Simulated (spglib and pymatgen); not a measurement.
## MnVAgO$_{4}$: a form to analyse

This cell was written in a non-standard basis with a shifted origin.

```
MnVAgO4
1.0
   -3.41535     2.73769     3.25014
   -3.03775    -2.34668     7.92965
   11.00693     1.71578     0.97605
Ag Mn O V
4 4 16 4
Direct
  0.93085   0.93469   0.63071
  0.12945   0.43469   0.32811
  0.12825   0.43469   0.82811
  0.93205   0.93469   0.13071
  0.53015   0.68469   0.47941
  0.03015   0.18469   0.97941
  0.53015   0.68469   0.97941
  0.03015   0.18469   0.47941
  0.58115   0.43469   0.34091
  0.28865   0.13379   0.36441
  0.68385   0.43469   0.09731
  0.11225   0.43469   0.59731
  0.37345   0.63379   0.59441
  0.04165   0.73559   0.86441
  0.68685   0.73559   0.36441
  0.37645   0.93469   0.86151
  0.47915   0.93469   0.61791
  0.94805   0.93469   0.36151
  0.77165   0.23559   0.59441
  0.41685   0.23559   0.09441
  0.64345   0.13379   0.86441
  0.35815   0.93469   0.11791
  0.70215   0.43469   0.84091
  0.01865   0.63379   0.09441
  0.58085   0.93469   0.30151
  0.47945   0.43469   0.65731
  0.62365   0.93469   0.80151
  0.43665   0.43469   0.15731
```

Q: Determine the space group and list the independent atoms.

A: Orthorhombic, point group mmm, Pearson symbol oP28; the primitive cell holds 28 atoms. Sites, in one of the equivalent choices of origin:

Space group Pnma (No. 62); a = 9.764 Å, b = 6.920 Å, c = 5.452 Å, α = β = γ = 90.00°

| atom | site | symmetry | x | y | z |
|---|---|---|---|---|---|
| Mn | 4a | -1 | 0.0000 | 0.0000 | 0.0000 |
| V | 4c | .m. | 0.3221 | 0.2500 | 0.0214 |
| Ag | 4c | .m. | 0.1513 | 0.2500 | 0.4994 |
| O | 4c | .m. | 0.1385 | 0.2500 | 0.0605 |
| O | 4c | .m. | 0.1179 | 0.7500 | 0.2142 |
| O | 8d | 1 | 0.3850 | 0.0509 | 0.1774 |

Coordinates from mp-542979 of the Materials Project (computed, not measured). Analysis: spglib and pymatgen, 0.01 Å.
